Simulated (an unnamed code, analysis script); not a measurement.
## RbVF3: how near to magnetism

Wanted: E(M), the field that holds each moment, and the spin susceptibility of RbVF3.

Main program and level: unnamed code; PBE with U = 3.2 eV on V d, PAW (harder files).

## 1. Starting point

Symmetry: Pm-3m, No. 221, cubic system. Conventional cell: a = 4.182 Å, b = 4.182 Å, c = 4.182 Å, α = 90.00°, β = 90.00°, γ = 90.00°. Nearest to Rb lie 12 F at 2.96 Å. V has 6 F at 2.09 Å nearest. Nearest to F lie 2 V at 2.09 Å and 4 Rb at 2.96 Å. Farther neighbours and most contacts between anions are not listed.

As a file:

```cif
data_structure
_symmetry_space_group_name_H-M 'P 1'
_symmetry_Int_Tables_number 1
_cell_length_a 4.1820
_cell_length_b 4.1820
_cell_length_c 4.1820
_cell_angle_alpha 90.000
_cell_angle_beta 90.000
_cell_angle_gamma 90.000
_cell_volume 73.14
loop_
_atom_site_label
_atom_site_type_symbol
_atom_site_fract_x
_atom_site_fract_y
_atom_site_fract_z
_atom_site_occupancy
Rb1 Rb 0.00000 0.00000 0.00000 1
V2 V 0.50000 0.50000 0.50000 1
F3 F 0.50000 0.50000 0.00000 1
F4 F 0.00000 0.50000 0.50000 1
F5 F 0.50000 0.00000 0.50000 1
```

## 2. Two spin channels first

A collinear run comes first: it shows whether moments survive, and how large they are.

File input.yaml:

```yaml
crystal:
  lattice:
    - [4.182, 0.0, 0.0]
    - [0.0, 4.182, 0.0]
    - [0.0, 0.0, 4.182]
  atoms:
    - { symbol: Rb, position: [0.0, 0.0, 0.0] }
    - { symbol: V, position: [0.5, 0.5, 0.5], spin: 2.0 }
    - { symbol: F, position: [0.5, 0.5, 0.0] }
    - { symbol: F, position: [0.0, 0.5, 0.5] }
    - { symbol: F, position: [0.5, 0.0, 0.5] }
magnetization:
  spin_polarized: true
kpoints:
  mp_grid: { grid: [4, 4, 4] }
hamiltonian:
  xc: pbe
  pseudopotentials: { kind: paw, source: dft }
  hubbard: { sites: [{ species: V, l: d, u_eff: 3.2 }] }
scf:
  occupations: { method: fermi_dirac, width: 0.05 }
  max_iter: 120
  convergence: { dr2_threshold: 1.0e-08 }
output:
  write_density: true
  write_potential: true
  elf: true
  volumetric_format: npy
```

Command:

```sh
dft run input.yaml --threads 1 --pin off --max-ram 2048MiB --backend cpu --events-out ev --progress --plain --runs-dir out
```

Numbers of over 12 decimals in the logs are rounded to 6 here.

Output:

```text
Rb: projections on atomic orbitals take those of the free atom [Ar 3d10] 4s2 4p6 5s1, of charge +0.00 (hamiltonian.pseudopotentials.projection_atoms); the dataset's partial waves leave at most 1.5e-8 of an orbital's norm unspanned inside its sphere
V: projections on atomic orbitals take those of the free atom [Ne] 3s2 3p6 3d3 4s2, of charge +0.00 (hamiltonian.pseudopotentials.projection_atoms); the dataset's partial waves leave at most 3.0e-7 of an orbital's norm unspanned inside its sphere
F: projections on atomic orbitals take those of the free atom [He] 2s2 2p5, of charge +0.00 (hamiltonian.pseudopotentials.projection_atoms); the dataset's partial waves leave at most 5.9e-11 of an orbital's norm unspanned inside its sphere
Engine: dft, aarch64-unknown-linux-gnu
Pseudopotentials: kind: paw
Pseudopotential: Rb, paw, valence charge 9, recommended cutoff 390 eV (normal), Rb.paw
Pseudopotential: V, paw, valence charge 13, recommended cutoff 840 eV (normal), V.paw
Pseudopotential: F, paw, valence charge 7, recommended cutoff 1050 eV (normal), F.paw
Functional definition: PBE
  parameter kappa = 0.804
  parameter beta = 0.066725
  exchange = pbe_x(kappa = kappa, mu = beta*pi^2/3)
  correlation = pbe_c(beta = beta)
Crystal: 5 atoms, lattice volume = 73.140 Å³
Basis set: ecut = 1050 eV, 5695 PW (Γ)
Bands: 28, of which v1, the nominal top of the filled ones, is band 22 counted from 1 (21 counted from 0)
Symmetry: 48 space group operations
Space group: Pm-3m (ITA 221), of the structure as read, at distance tolerance 4.2e-5 Å
Magnetic group: BNS 221.92 (UNI 1594), of the structure as read, at distance tolerance 4.2e-5 Å
k-points: 10 of 64
Non-local potential: Rb, projectors of the file, l = 0: 3, l = 1: 3, l = 2: 2, l = 3: 2
Non-local potential: V, projectors of the file, l = 0: 2, l = 1: 2, l = 2: 2, l = 3: 1
Non-local potential: F, projectors of the file, l = 0: 2, l = 1: 2, l = 2: 1
PAW form: soft (Blöchl's): semilocal exchange-correlation on the pseudo side does not see the compensation charge
PAW one-centre angular grid: Rb, 194 points (default); XC on 64 Gauss nodes
PAW one-centre angular grid: V, 590 points (default); XC on 64 Gauss nodes
PAW one-centre angular grid: F, 110 points (default); XC on 64 Gauss nodes
Initial density: superposition of atomic densities (chi_scale 0.1, normalization cell, long waves kept (reshape's long-wave potential 0.00 eV rms))
Starting moments: Σ|m| = 2 μB on 1 of 5 sites
Initial wavefunctions: pseudopotential atomic-orbital guess
Functional: x = pbe(κ = 0.804, μ = 0.219515), c = pbe(β = 0.066725)
SCF iter   1: F=—  HF=-8622.522835 eV  |F-HF|=—  |Δ(HF+E_count)|=         —  Δρ=1.85e-1 (↑1.85e-1 ↓1.13e-1)  dr2=5.98e1  dr2_m=1.74e0  M=3.012 μB ∫|m|=3.400 μB  β_m=1.00  ethr=3.10e-3  ⟨swp⟩=9.2  Hψ=2905  notcnv=0
preconditioner: auto → Kerker (q_TF=auto, 2.497 Å⁻¹)  [metal: Δε(μ)=0.010 eV  Ē_g=11.386 eV  σ=0.050 eV  W_gap=0.05  n_scr=18 (ndim 8)  ℏωp=24.9 eV  f_vac=0.000  D(μ)=5.49/eV (n_scr^D=80)]
spin=Collinear: Kerker preconditioning applied to the charge; magnetization (m = ρ↑ − ρ↓) channel mixes plain (no charge-response kernel on spin).
SCF iter   2: F=—  HF=-8614.538987 eV  |F-HF|=—  |Δ(HF+E_count)|=    7.98e0  Δρ=5.00e-2 (↑5.00e-2 ↓2.56e-2)  dr2=2.48e0  dr2_m=3.26e-1  M=3.000 μB ∫|m|=3.170 μB  β_m=1.00  ethr=3.10e-3  ⟨swp⟩=4.3  Hψ=1644  notcnv=0  defer=27
preconditioner: auto → Resta (q_TF=auto, 2.497 Å⁻¹)  ε∞=4.2  [insulator: Δε(μ)=0.203 eV  Ē_g=13.841 eV  σ=0.050 eV  W_gap=0.77  n_scr=18 (ndim 8)  ℏωp=24.9 eV  f_vac=0.000  D(μ)=0.65/eV (n_scr^D=0)  ε∞_Penn≈4.2]
spin=Collinear: Resta preconditioning applied to the charge; magnetization (m = ρ↑ − ρ↓) channel mixes plain (no charge-response kernel on spin).
SCF iter   3: F=—  HF=-8615.008332 eV  |F-HF|=—  |Δ(HF+E_count)|=   4.69e-1  Δρ=2.85e-2 (↑2.85e-2 ↓1.84e-2)  dr2=1.03e0  dr2_m=3.23e-2  M=3.000 μB ∫|m|=3.111 μB  β_m=1.00  ethr=3.10e-3  ⟨swp⟩=3.2  Hψ=994  notcnv=0  defer=24
SCF iter   4: F=—  HF=-8615.102210 eV  |F-HF|=—  |Δ(HF+E_count)|=   9.39e-2  Δρ=9.86e-3 (↑9.86e-3 ↓5.04e-3)  dr2=7.86e-2  dr2_m=9.42e-3  M=3.000 μB ∫|m|=3.074 μB  β_m=0.30  ethr=2.38e-3  ⟨swp⟩=3.9  Hψ=1197  notcnv=0  defer=26
SCF iter   5: F=—  HF=-8615.302853 eV  |F-HF|=—  |Δ(HF+E_count)|=   2.01e-1  Δρ=4.36e-3 (↑4.36e-3 ↓2.87e-3)  dr2=1.92e-2  dr2_m=2.36e-3  M=3.000 μB ∫|m|=3.069 μB  β_m=1.00  ethr=1.83e-4  ⟨swp⟩=3.4  Hψ=1254  notcnv=0  defer=25
SCF iter   6: F=—  HF=-8615.415856 eV  |F-HF|=—  |Δ(HF+E_count)|=   1.13e-1  Δρ=2.44e-3 (↑2.44e-3 ↓1.80e-3)  dr2=5.58e-3  dr2_m=2.86e-4  M=3.000 μB ∫|m|=3.063 μB  β_m=1.00  ethr=4.46e-5  ⟨swp⟩=2.9  Hψ=1173  notcnv=0  defer=28
SCF iter   7: F=—  HF=-8615.465826 eV  |F-HF|=—  |Δ(HF+E_count)|=   5.00e-2  Δρ=1.77e-3 (↑1.77e-3 ↓9.68e-4)  dr2=3.20e-3  dr2_m=1.86e-4  M=3.000 μB ∫|m|=3.057 μB  β_m=0.30  ethr=1.30e-5  ⟨swp⟩=2.4  Hψ=1122  notcnv=0  defer=29
SCF iter   8: F=—  HF=-8615.490756 eV  |F-HF|=—  |Δ(HF+E_count)|=   2.49e-2  Δρ=7.83e-4 (↑7.83e-4 ↓2.57e-4)  dr2=6.12e-4  dr2_m=8.06e-5  M=3.000 μB ∫|m|=3.054 μB  β_m=0.30  ethr=7.44e-6  ⟨swp⟩=2.1  Hψ=944  notcnv=0  defer=29
SCF iter   9: F=—  HF=-8615.503439 eV  |F-HF|=—  |Δ(HF+E_count)|=   1.27e-2  Δρ=5.82e-4 (↑5.82e-4 ↓1.68e-4)  dr2=2.68e-4  dr2_m=6.20e-5  M=3.000 μB ∫|m|=3.053 μB  β_m=0.30  ethr=1.42e-6  ⟨swp⟩=2.5  Hψ=878  notcnv=0  defer=29
SCF iter  10: F=—  HF=-8615.509803 eV  |F-HF|=—  |Δ(HF+E_count)|=   6.36e-3  Δρ=4.90e-4 (↑1.96e-4 ↓4.90e-4)  dr2=1.18e-4  dr2_m=4.26e-5  M=3.000 μB ∫|m|=3.052 μB  β_m=0.30  ethr=6.23e-7  ⟨swp⟩=2.5  Hψ=1004  notcnv=0  defer=29
Mixer restart at iter 10: flushing history
spin-set hold released at iteration 10 (site moments contracting): the magnetisation degrees of freedom join the quasi-Newton model from the next iteration; the mixer history was flushed
SCF iter  11: F=—  HF=-8615.512972 eV  |F-HF|=—  |Δ(HF+E_count)|=   3.17e-3  Δρ=2.56e-4 (↑2.23e-4 ↓2.56e-4)  dr2=7.31e-6  dr2_m=3.52e-5  M=3.000 μB ∫|m|=3.050 μB  β_m=0.65  ethr=2.73e-7  ⟨swp⟩=2.0  Hψ=850  notcnv=0  defer=29
SCF iter  12: F=—  HF=-8615.516261 eV  |F-HF|=—  |Δ(HF+E_count)|=   3.29e-3  Δρ=3.14e-4 (↑2.13e-4 ↓3.14e-4)  dr2=8.74e-5  dr2_m=5.94e-6  M=3.000 μB ∫|m|=3.048 μB  β_m=0.57  ethr=1.70e-8  ⟨swp⟩=3.4  Hψ=1377  notcnv=0  defer=29
SCF iter  13: F=—  HF=-8615.516242 eV  |F-HF|=—  |Δ(HF+E_count)|=   1.99e-5  Δρ=7.86e-5 (↑7.86e-5 ↓5.87e-5)  dr2=1.82e-6  dr2_m=2.67e-6  M=3.000 μB ∫|m|=3.047 μB  β_m=0.78  ethr=1.70e-8  ⟨swp⟩=2.4  Hψ=995  notcnv=0  defer=29
SCF iter  14: F=—  HF=-8615.516243 eV  |F-HF|=—  |Δ(HF+E_count)|=   1.08e-6  Δρ=1.54e-5 (↑1.54e-5 ↓1.43e-5)  dr2=1.27e-7  dr2_m=1.24e-7  M=3.000 μB ∫|m|=3.047 μB  β_m=0.89  ethr=4.22e-9  ⟨swp⟩=2.2  Hψ=937  notcnv=0  defer=29
SCF iter  15: F=—  HF=-8615.516243 eV  |F-HF|=—  |Δ(HF+E_count)|=   3.87e-8  Δρ=2.08e-6 (↑2.08e-6 ↓1.51e-6)  dr2=1.05e-8  dr2_m=4.43e-10  M=3.000 μB ∫|m|=3.047 μB  β_m=0.95  ethr=2.95e-10  ⟨swp⟩=2.6  Hψ=1013  notcnv=0  defer=29
SCF iter  16: F=-8615.516243 eV  HF=-8615.516243 eV  |F-HF|=2.69e-10  |Δ(HF+E_count)|=   2.19e-9  Δρ=1.31e-6 (↑1.31e-6 ↓8.37e-7)  dr2=2.09e-9  dr2_m=1.53e-10  M=3.000 μB ∫|m|=3.047 μB  ethr=2.33e-11  ⟨swp⟩=11.3  Hψ=2522  notcnv=0
SCF 1 converged in 16 iterations: F = -8615.516243 eV  dr2 = 2.09e-9
  greatest PAW one-centre occupation: 0.967 electrons in one spin orbital (limit 2), on the Rb atom at site 0 (counted from 0), in its partial waves of l = 0
SCF converged after 16 iterations
Magnetization: 3.0000 μB (23.0000 up, 20.0000 down)
Absolute magnetization: 3.0512 μB (∫|ρ↑−ρ↓|, with the PAW one-centre terms)
Spin contamination: 0.0036 ħ² per cell (⟨S²⟩ above its minimum at these occupations)
Per-site moments (μB) at R_I (Å): [(0.00384334, 1.219812), (2.262093, 0.862538), (0.021686, 0.862538), (0.021686, 0.862538), (0.021686, 0.862538)]
Free energy (F): -8615.516243 eV
Harris-Foulkes:  -8615.516243 eV  (|F-HF|=2.69e-10)
Internal energy: -8615.516243 eV  (E = F + TS)
E sigma→0 (E₀):  -8615.516243 eV
Fermi energy:    9.251712 eV
--- Per-component energies (eV) ---
  E_band       = -366.190643
  E_kinetic    = 1776.109148
  E_local      = -4597.226118  (includes V_loc(G=0)·N_el)
  E_nonlocal   = 644.077653
  E_hartree    = 1436.697961
  E_xc         = -630.608369
  E_vxc        = -792.445145  (∫ρ·V_xc dr)
  E_hubbard    = 0.746498  (on-site DFT+U / exact-exchange correction)
  E_vhub       = -4.095813  (the Hubbard potential's part of the band-sum identity)
  E_paw        = -4218.885099  (= ΣΔE_a)
  E_vpaw       = -266.005620  (= ΣTr[D̂ρ^β])
  E_aug_tail   = 0.000223  (compensation charges beyond the density's cutoff)
  E_ewald      = -3026.428141
  E_smearing   = -0.000000  (= −TS)
  E_closure    = -0.000000  (closes the sum)
  Σ components = -8615.516243   (vs F -8615.516243, Δ=0.00e0)
--- Band table (eV; the first three rows and the last of 20) ---
  k-point 0 ↑: bands = [... 18 lower, 3.2897, 3.2897, 6.4497, 6.4497, 6.4497, 10.5885, 11.1678, 11.1678, ... 2 higher]
  k-point 1 ↑: bands = [... 18 lower, 3.1505, 3.1505, 6.4739, 6.8894, 6.8894, 11.1872, 11.3310, 11.9318, ... 2 higher]
  k-point 2 ↑: bands = [... 18 lower, 3.0476, 3.0476, 6.4984, 7.2888, 7.2888, 11.2033, 11.8110, 13.2292, ... 2 higher]
  k-point 9 ↓: bands = [... 18 lower, 3.5713, 3.5713, 13.5713, 13.5713, 13.5713, 13.8569, 13.8569, 13.8569, ... 2 higher]
Occupation matrices written to <dir>
```

Wall time 16 s (1 thread of Arm Neoverse V2, shared host); peak memory 0.55 GiB.

The column dr2 measures how far the density is from self-consistency, as an energy; F and HF (Harris–Foulkes) agree once it is small.

Spin moment in the atom's sphere by atom:

| atom | spin moment in the atom's sphere (μB) |
| --- | --- |
| Rb1 | 0.00 |
| V2 | 2.26 |
| F3 | 0.02 |
| F4 | 0.02 |
| F5 | 0.02 |

Tables count atoms from 1; parts of the log count from 0.

The run ends ferromagnetic, with a net moment of 3 μB a cell. With one V atom carrying the moment, parallel order of its images is forced by the cell, not found.

Spin density in the ac plane at fractional y = 0.500, with atoms of V and F within 0.2 Å of it.

Ten even steps from '0' (0.0 e/Å³) to '9' (2.6 e/Å³), each cell a mean:
```
00000000000000
00000000000000
00000000000000
00000000000000
00000110110000
00000265510000
00000179500000
00000277610000
00000121210000
00000000000000
00000000000000
00000000000000
00000000000000
00000000000000
```
Columns run along a (4.2 Å), rows up along c (4.2 Å). Atoms in or near the plane, at fractional coordinates: V at (0.50, 0.50), F at (0.50, 0.00), F at (0.00, 0.50).

Valence density in the ac plane at fractional y = 0.500, with atoms of V and F within 0.2 Å of it. It is the smooth field of the valence electrons, not physical close to the nuclei.

Ten even steps from '0' (0 e/Å³) to '9' (12 e/Å³), each cell a mean:
```
00000157310000
00000012100000
00000000000000
00000000000000
10000012100001
53000267410013
95100399720027
74100289610015
21000023200001
00000000000000
00000000000000
00000011000000
00000145300000
00000279510000
```
Columns run along a (4.2 Å), rows up along c (4.2 Å). Atoms in or near the plane, at fractional coordinates: V at (0.50, 0.50), F at (0.50, 0.00), F at (0.00, 0.50).

ELF in the ac plane at fractional y = 0.500, with atoms of V and F within 0.2 Å of it. It is the smooth field of the valence electrons, not physical close to the nuclei.

Ten even steps from '_' (0.00) to '@' (0.83), each cell a mean:
```
______::##@@@@##@@@@++..____
______..++%%@@@@@@##--______
::..____..--==++==::______..
**++::____..______..____--++
@@@@**....++**++**==..::##@@
@@@@%%::::##@@##@@**__==@@@@
--%%@@--..****::##++__++@@##
##@@%%--..##%%**@@**__==@@@@
@@@@**::..**##**##++..--%%@@
%%##--..........::..__..++##
--::____..::----::..____..::
________--**%%@@%%**::______
______::##@@@@%%@@@@++..____
______--%%@@##--@@@@**::____
```
Columns run along a (4.2 Å), rows up along c (4.2 Å). Atoms in or near the plane, at fractional coordinates: V at (0.50, 0.50), F at (0.50, 0.00), F at (0.00, 0.50).

## 3. The non-magnetic reference

The state without spin is the zero of E(M).

input.yaml, the sections that differ from step 2:

```yaml
crystal:
  lattice:
    - [4.182, 0.0, 0.0]
    - [0.0, 4.182, 0.0]
    - [0.0, 0.0, 4.182]
  atoms:
    - { symbol: Rb, position: [0.0, 0.0, 0.0] }
    - { symbol: V, position: [0.5, 0.5, 0.5] }
    - { symbol: F, position: [0.5, 0.5, 0.0] }
    - { symbol: F, position: [0.0, 0.5, 0.5] }
    - { symbol: F, position: [0.5, 0.0, 0.5] }
basis:
  ecutwfc: 1050.0
output:
  eigenvalues: true
# kpoints, hamiltonian, scf: as in step 2
# magnetization: removed
```

Output:

```text
[...]
Crystal: 5 atoms, lattice volume = 73.140 Å³
Basis set: ecut = 1050 eV, 5695 PW (Γ)
Bands: 27, of which v1, the nominal top of the filled ones, is band 22 counted from 1 (21 counted from 0)
Symmetry: 48 space group operations
[...]
k-points: 10 of 64
[...]
SCF iter   1: F=—  HF=-8620.799501 eV  |F-HF|=—  |Δ(HF+E_count)|=         —  Δρ=3.12e-1  dr2=7.14e1  ethr=3.10e-3  ⟨swp⟩=8.3  Hψ=1375  notcnv=0
[...]
SCF iter  12: F=-8611.784384 eV  HF=-8611.784384 eV  |F-HF|=6.46e-10  |Δ(HF+E_count)|=   2.73e-8  Δρ=1.06e-6  dr2=4.52e-10  ethr=2.33e-11  ⟨swp⟩=6.5  Hψ=1198  notcnv=0
SCF 1 converged in 12 iterations: F = -8611.784384 eV  dr2 = 4.52e-10
[...]
SCF converged after 12 iterations
Free energy (F): -8611.784384 eV
[...]
Internal energy: -8611.704996 eV  (E = F + TS)
E sigma→0 (E₀):  -8611.744690 eV
Entropy (-TS):   -0.079389 eV (-15.878 meV/atom)
Fermi energy:    9.638855 eV
[...]
--- Band table (eV; the first three rows and the last of 10) ---
  k-point 0: bands = [... 18 lower, 3.1511, 3.1511, 9.0251, 9.0251, 9.0251, 10.7379, 11.5534, 11.5534, ... 1 higher]
  k-point 1: bands = [... 18 lower, 3.0310, 3.0310, 9.0620, 9.3554, 9.3554, 11.5708, 11.5770, 12.1856, ... 1 higher]
  k-point 2: bands = [... 18 lower, 2.9100, 2.9100, 9.0996, 9.6868, 9.6868, 11.5957, 12.1863, 13.2424, ... 1 higher]
  k-point 9: bands = [... 18 lower, 3.3711, 3.3711, 10.1332, 10.1332, 10.1332, 13.3760, 13.3760, 13.6752, ... 1 higher]
Occupation matrices written to <dir>
```

Wall time 6 s (1 thread); peak memory 0.44 GiB.

The free collinear run lies 3732 meV below it.

[end of part 1 of 2]

[Logs and program files are shortened in this print: banners, set-up blocks, solver, clock and traceback lines can be left out without a mark of their own.]

[Logs are printed without paths, hosts, clocks, repeated set-up lines and the standing remarks that a program may print on its own settings, such as how far it seeks lower states.]

[Hosts, paths, dates, database ids (printed as entryN), source tags and the programs' standing remarks are cut or masked in the printed files.]
